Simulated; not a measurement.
Bond stretch in B2, triplet.

Methods: CASSCF(6,8)/def2-SVP.

The active space was taken from AVAS on the full valence shells. The lowest solution found at each distance is kept, so the active orbitals can change their character along the curve. Natural occupation numbers of the active orbitals:

```
R / Å                              occupations
-----  ---------------------------------------
1.21   1.98 1.48 0.99 0.99 0.50 0.03 0.03 0.01
1.30   1.98 1.52 0.98 0.98 0.46 0.04 0.04 0.01
1.38   1.97 1.56 0.98 0.98 0.42 0.04 0.04 0.01
1.44   1.97 1.58 0.98 0.98 0.39 0.05 0.05 0.01
1.53   1.97 1.62 0.97 0.97 0.35 0.05 0.05 0.02
1.57   1.96 1.63 0.97 0.97 0.34 0.06 0.06 0.02
1.61   1.96 1.64 0.97 0.97 0.33 0.06 0.06 0.02
1.64   1.96 1.65 0.96 0.96 0.32 0.06 0.06 0.02
1.71   1.96 1.67 0.96 0.96 0.29 0.07 0.07 0.02
1.78   1.95 1.69 0.96 0.96 0.27 0.07 0.07 0.02
1.86   1.95 1.71 0.95 0.95 0.25 0.08 0.08 0.03
```

The scan ran from 1.21 to 6.49 Å; beyond the distances shown full CI changes its symmetry label.
